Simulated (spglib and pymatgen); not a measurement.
Er$_{3}$RuI$_{3}$: a form to analyse

```yaml
crystal:
  lattice:
    - [8.71956, 0.00000, 0.00000]
    - [0.00000, 4.19635, 0.00000]
    - [-0.91025, 0.00000, 12.11388]
  atoms:
    - { symbol: Er, position: [0.74398, 0.75000, 0.39592] }
    - { symbol: Er, position: [0.25602, 0.25000, 0.60408] }
    - { symbol: Er, position: [0.13195, 0.75000, 0.37404] }
    - { symbol: Er, position: [0.86805, 0.25000, 0.62596] }
    - { symbol: Er, position: [0.10067, 0.75000, 0.81397] }
    - { symbol: Er, position: [0.89933, 0.25000, 0.18603] }
    - { symbol: Ru, position: [0.05245, 0.75000, 0.59183] }
    - { symbol: Ru, position: [0.94755, 0.25000, 0.40817] }
    - { symbol: I, position: [0.57503, 0.75000, 0.63403] }
    - { symbol: I, position: [0.42497, 0.25000, 0.36597] }
    - { symbol: I, position: [0.14134, 0.75000, 0.10859] }
    - { symbol: I, position: [0.85866, 0.25000, 0.89141] }
    - { symbol: I, position: [0.64453, 0.75000, 0.13284] }
    - { symbol: I, position: [0.35547, 0.25000, 0.86716] }
```

Task: Write the same structure as an XYZ file.

Result: 
```xyz
14
Lattice="8.7196 0.0000 0.0000 0.0000 4.1963 0.0000 -0.9103 0.0000 12.1139" Properties=species:S:1:pos:R:3 pbc="T T T"
Er     6.1268     3.1473     4.7961
Er     1.6825     1.0491     7.3178
Er     0.8101     3.1473     4.5311
Er     6.9992     1.0491     7.5828
Er     0.1369     3.1473     9.8603
Er     7.6724     1.0491     2.2535
Ru    -0.0814     3.1473     7.1694
Ru     7.8907     1.0491     4.9445
I      4.4369     3.1473     7.6806
I      3.3724     1.0491     4.4333
I      1.1336     3.1473     1.3154
I      6.6757     1.0491    10.7984
I      5.4991     3.1473     1.6092
I      2.3102     1.0491    10.5047
```

Structure: Materials Project mp-1213004, relaxed with DFT. Worked out with spglib and pymatgen to 0.01 Å.
